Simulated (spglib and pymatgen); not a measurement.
Simulated powder pattern, Fe Kα, λ = 1.93735 Å (kinematic, ideal powder, no thermal factors, no anomalous dispersion; the 14 strongest lines at most, above 1 %, up to 2θ = 90°):

```json
[
 {"2θ (°)": "19.04", "I/Imax (%)": "86"},
 {"2θ (°)": "21.93", "I/Imax (%)": "69"},
 {"2θ (°)": "30.17", "I/Imax (%)": "40"},
 {"2θ (°)": "33.77", "I/Imax (%)": "100"},
 {"2θ (°)": "37.61", "I/Imax (%)": "17"},
 {"2θ (°)": "38.86", "I/Imax (%)": "10"},
 {"2θ (°)": "42.34", "I/Imax (%)": "19"},
 {"2θ (°)": "47.41", "I/Imax (%)": "11"},
 {"2θ (°)": "59.48", "I/Imax (%)": "14"},
 {"2θ (°)": "61.90", "I/Imax (%)": "10"},
 {"2θ (°)": "62.07", "I/Imax (%)": "9.2"},
 {"2θ (°)": "62.57", "I/Imax (%)": "9.6"},
 {"2θ (°)": "71.03", "I/Imax (%)": "11"},
 {"2θ (°)": "77.68", "I/Imax (%)": "7.9"}
]
```

Problem. To which candidate does the pattern belong?
A. Yb2GeS4, P2₁/m (No. 11), a = 6.4932 Å, b = 6.6608 Å, c = 7.6784 Å, α = γ = 90.00°, β = 107.58°
B. Na2GeS3, P2₁/c (No. 14), a = 6.8654 Å, b = 15.3231 Å, c = 5.8113 Å, α = γ = 90.00°, β = 113.68°
C. Li2GeF6, P4₂/mnm (No. 136), a = b = 4.5379 Å, c = 8.7233 Å, α = β = γ = 90.00°
D. Ge(SF6)2, Pnnm (No. 58), a = 7.4448 Å, b = 9.4913 Å, c = 6.0352 Å, α = β = γ = 90.00°

Solution. D, Ge(SF6)2, Pnnm (No. 58), a = 7.4448 Å, b = 9.4913 Å, c = 6.0352 Å, α = β = γ = 90.00°

Other candidates: Na2GeS3, DFT-relaxed, Materials Project mp-4068; Li2GeF6, DFT-relaxed, Materials Project mp-7791; Yb2GeS4, DFT-relaxed, Materials Project mp-1103823.

The structure is the DFT-relaxed one (GGA, GGA+U or r2SCAN) of Materials Project entry mp-28291. By spglib and pymatgen, symprec 0.01 Å.
